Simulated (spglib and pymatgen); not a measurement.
Space group Pmc2₁ (No. 26); a = 3.0682 Å, b = 5.8975 Å, c = 5.2730 Å, α = 90.00°, β = 90.00°, γ = 90.00°

```tsv
atom	site	symmetry	x	y	z
Cr	2b	m..	0.5000	0.0507	0.9946
Fe	2a	m..	0.0000	0.4453	0.0059
P	2b	m..	0.5000	0.3230	0.3110
P	2a	m..	0.0000	0.1904	0.6885
```

Problem. Decompose the zone-centre vibrations into irreducible representations and say which are IR or Raman active.

Solution. Point group mm2, 8 atoms in the primitive cell, 24 modes. Γ = 8A1 + 4A2 + 4B1 + 8B2. Acoustic: A1 + B1 + B2. IR active: 7A1 + 3B1 + 7B2. Raman active: 7A1 + 4A2 + 3B1 + 7B2. Silent: none. (Labels as in phonopy's character tables, standard setting.)

Structure: Materials Project mp-1226245, relaxed with DFT. By spglib and pymatgen, symprec 0.01 Å.
